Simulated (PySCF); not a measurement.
Gas-phase reaction: Ti(OH)₄ + 2 HO₂ ⇌ TiO₂ + 3 H₂O₂

Energies from PySCF (xtb for GFN2), thermal terms from the rigid-rotor harmonic-oscillator model, ideal gas at 1 bar. † marks an energy on the PBE0/def2-TZVP geometry and frequencies; other levels use their own. MP2 and CCSD(T) freeze the core. Open shells (unrestricted): HO₂ (multiplicity 2); the rest are closed-shell singlets. GFN2 has no spin-polarisation term. Ti(OH)₄: computed as isolated molecules; such fragments, hydroxides, amides, oligomers or adducts are transient or little studied in the gas. MP2 isn't extrapolated to the basis-set limit. CCSD(T) isn't extrapolated to the basis-set limit. Warning, large T1 diagnostic: Ti(OH)₄, TiO₂ (CCSD(T)/def2-SVP†). Warning, point group unlike the PBE0 one: H₂O₂ (GFN2-xTB).

| level | ΔH°(298 K), kJ |
|---|---|
| CCSD(T)/def2-SVP† | (withheld) |
| GFN2-xTB | (withheld) |
| M06-2X/def2-TZVP† | 630 |
| MP2/def2-SVP† | 467 |
| PBE0/def2-QZVP† | (withheld) |
| PBE0/def2-SVP† | 611 |
| PBE0/def2-TZVP | (withheld) |
| LDA/def2-TZVP† | 563 |
| ωB97X-V/def2-TZVP† | 601 |

Task: Fill in the missing entries.

Result: 
- CCSD(T)/def2-SVP†, ΔH°(298 K), kJ: 568
- GFN2-xTB, ΔH°(298 K), kJ: 449
- PBE0/def2-QZVP†, ΔH°(298 K), kJ: 593
- PBE0/def2-TZVP, ΔH°(298 K), kJ: 597
